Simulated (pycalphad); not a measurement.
An equivalent pycalphad script:

```python
from pycalphad import Database, equilibrium, calculate, variables as v
import numpy as np
db = Database('COST507.tdb')
comps = ['TA', 'TI', 'VA']
phases = ['BCC_A2', 'HCP_A3', 'LIQUID']
eq = equilibrium(db, comps, phases, {v.X('TI'): 0.0192, v.T: np.arange(3500, 499, -75), v.P: 101325, v.N: 1}, output=['HM', 'SM'])
```

All values are pycalphad results on the COST 507 light-alloy database (1999) (1 atm), not direct measurements. These are 1990s assessments: newer ones move some temperatures and phases. Phase fractions are per mole of atoms. Kinetics are ignored, which matters at the lower temperatures.

Results at three of the temperatures:

```
T = 2525.00 K, P = 101325 Pa, N = 1 mol of atoms
G = -192106 J/mol, H = 65645 J/mol, S = 102.08 J/(mol K)  (SER reference)
chemical potentials (J/mol): Ta -190970, Ti -250168
phase             fraction      x(Ta)      x(Ti)
BCC_A2              1.0000     0.9808     0.0192
```

```
T = 1400.00 K, P = 101325 Pa, N = 1 mol of atoms
G = -86825 J/mol, H = 30499 J/mol, S = 83.80 J/(mol K)  (SER reference)
chemical potentials (J/mol): Ta -86355, Ti -110820
phase             fraction      x(Ta)      x(Ti)
BCC_A2              1.0000     0.9808     0.0192
```

```
T = 575.00 K, P = 101325 Pa, N = 1 mol of atoms
G = -26534 J/mol, H = 7475 J/mol, S = 59.14 J/(mol K)  (SER reference)
chemical potentials (J/mol): Ta -26523, Ti -27097
phase             fraction      x(Ta)      x(Ti)
BCC_A2              1.0000     0.9808     0.0192
```

Changes of the phase set, refined by bisection:

```tsv
T (K)	phases above	phases below
3260.2	LIQUID	BCC_A2 + LIQUID
3215.6	BCC_A2 + LIQUID	BCC_A2
```

BCC_A2 is bcc.
